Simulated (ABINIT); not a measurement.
## Several settings converged on W (Im-3m, 1 atom in the cell)

```xyz
1
Lattice="-1.5721 1.5721 1.5721 1.5721 -1.5721 1.5721 1.5721 1.5721 -1.5721" Properties=species:S:1:pos:R:3 pbc="T T T"
W      0.0000     0.0000     0.0000
```

Base method: PBE, PAW (JTH v2.0 PBE PAW) (plane waves; ABINIT).

Base settings: pseudos = [W.GGA_PBE-JTH.xml]; ecut = 544 eV; pawecutdg = 1088 eV; pawxcdev = 0; ixc = 11; occopt = 3; tsmear = 0.00367493 Ha; ngkpt = 11 11 11; nshiftk = 1; shiftk = 0 0 0.

The count of work is k-points × plane waves × bands × iterations; it is no time. Core times come from one kind of shared machine, to one figure; runs under 30 s give none.

**The k-point mesh at a smearing width of 0.02 eV**

In this ladder: tsmear = 0.00073499 Ha.

```csv
ngkpt,free energy less the last step's (meV/atom),pressure (GPa),count of work / last,core time / last (rough)
5 5 5,-49.74,12.27,0.013,–
6 6 6,-53.11,10.28,0.022,–
8 8 8,-0.31,12.85,0.039,–
9 9 9,-11.32,12.09,0.057,–
11 11 11,21.63,12.40,0.10,0.1
16 16 16,-4.04,11.95,0.24,0.3
24 24 24,-2.22,12.34,0.68,0.5
29 29 29,0.00,12.31,1.0,1
```

Coarsest ngkpt that holds the pressure within 0.5 GPa of the last step, with all finer ones: 9 9 9, at 0.057 of the last step's count of work; the step before is off by 0.54 GPa.

State of the free energy at the end of the ladder: still drifting one way, by 4.0 meV/atom over the last two steps, so the last step is no safe reference.

**The width of Gaussian smearing**

In this ladder: occopt = 7; ngkpt = 18 18 18.

Narrow widths need finer meshes than wide ones, so the last steps can hold mesh noise.

| tsmear | free energy less the last step's (meV/atom) | core time / last (rough) |
|---|---|---|
| 0.0367493 Ha | -125.72 | 1 |
| 0.0183747 Ha | -31.29 | 1 |
| 0.0110248 Ha | -11.27 | 1 |
| 0.00734986 Ha | -4.58 | 1 |
| 0.00367493 Ha | 0.00 | 1 |

Widest tsmear that holds the free energy within 5 meV/atom: not settled: the last two steps still differ by 4.6 meV/atom, over half the tolerance, so the ladder does not show it.

On the base run: the starting cell has typed, rounded lattice constants, without a prior relaxation at this level. Its lattice was rescaled by up to half a per cent. Spin polarisation is off. In the base run, with a pressure of about 13 GPa the cell is away from its equilibrium volume at this level.
